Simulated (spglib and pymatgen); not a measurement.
TiBe$_{3}$ structure problem

```
CELL_PARAMETERS angstrom
      2.24335     1.29520     7.05891
     -2.24335     1.29520     7.05891
      0.00000    -2.59039     7.05891
ATOMIC_POSITIONS crystal
  Ti 0.85773 0.85773 0.85773
  Ti 0.14227 0.14227 0.14227
  Ti 0.00000 0.00000 0.00000
  Be 0.92071 0.41792 0.41792
  Be 0.07929 0.58208 0.58208
  Be 0.41792 0.92071 0.41792
  Be 0.58208 0.07929 0.58208
  Be 0.41792 0.41792 0.92071
  Be 0.58208 0.58208 0.07929
  Be 0.66623 0.66623 0.66623
  Be 0.33377 0.33377 0.33377
  Be 0.50000 0.50000 0.50000
```

**Question.** Compute the reciprocal basis b1, b2, b3 (a_i·b_j = 2π δ_ij).

**Answer.** rows in 1/Å:
```
 1.4004   0.8085   0.2967
-1.4004   0.8085   0.2967
 0.0000  -1.6170   0.2967
```

Zone volume 2.016 Å⁻³.

**Question.** How many irreducible k-points remain of a Γ-centred 9×9×9 mesh, with time reversal?

**Answer.** 85 of 729.

Structure: Materials Project mp-1103465, relaxed with DFT. Analysis: spglib and pymatgen, 0.01 Å.
